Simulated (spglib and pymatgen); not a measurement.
Total pair distribution g(r) of the ideal crystal, all pairs weighted alike, broadened by a Gaussian of σ = 0.08 Å:

(r (Å), g(r)): (2.6, 0.00); (2.7, 0.20); (2.8, 2.38); (2.9, 6.47); (3.0, 3.93); (3.1, 0.52); (3.2, 0.03); (3.3, 0.24); (3.4, 1.36); (3.5, 3.21); (3.6, 3.27); (3.7, 1.01); (3.8, 0.08); (3.9, 0.00); (4.0, 0.00); (4.1, 0.00); (4.2, 0.00); (4.3, 0.00); (4.4, 0.00); (4.5, 0.07); (4.6, 0.88); (4.7, 2.50); (4.8, 1.55); (4.9, 0.67); (5.0, 1.90); (5.1, 1.74); (5.2, 0.38); (5.3, 0.08); (5.4, 0.77); (5.5, 2.55); (5.6, 2.20); (5.7, 0.70); (5.8, 0.53); (5.9, 0.21); (6.0, 0.03)

**Question.** To which candidate does the pair distribution belong?
(A) TiSb2, I4/mcm (No. 140), a = b = 6.7029 Å, c = 5.7960 Å, α = β = γ = 90.00°
(B) InSb, F-43m (No. 216), a = b = c = 6.6332 Å, α = β = γ = 90.00°
(C) TiTe2, P-3m1 (No. 164), a = b = 3.8242 Å, c = 6.7183 Å, α = β = 90.00°, γ = 120.00°
(D) TiS2, C2/m (No. 12), a = 5.9357 Å, b = 3.4270 Å, c = 11.2459 Å, α = γ = 90.00°, β = 95.54°

**Answer.** A, TiSb2, I4/mcm (No. 140), a = b = 6.7029 Å, c = 5.7960 Å, α = β = γ = 90.00°

Other candidates: InSb, DFT-relaxed, Materials Project mp-20012; TiS2, DFT-relaxed, Materials Project mp-1062030; TiTe2, DFT-relaxed, Materials Project mp-1907.

Structure: Materials Project mp-568, relaxed with DFT. By spglib and pymatgen, symprec 0.01 Å.
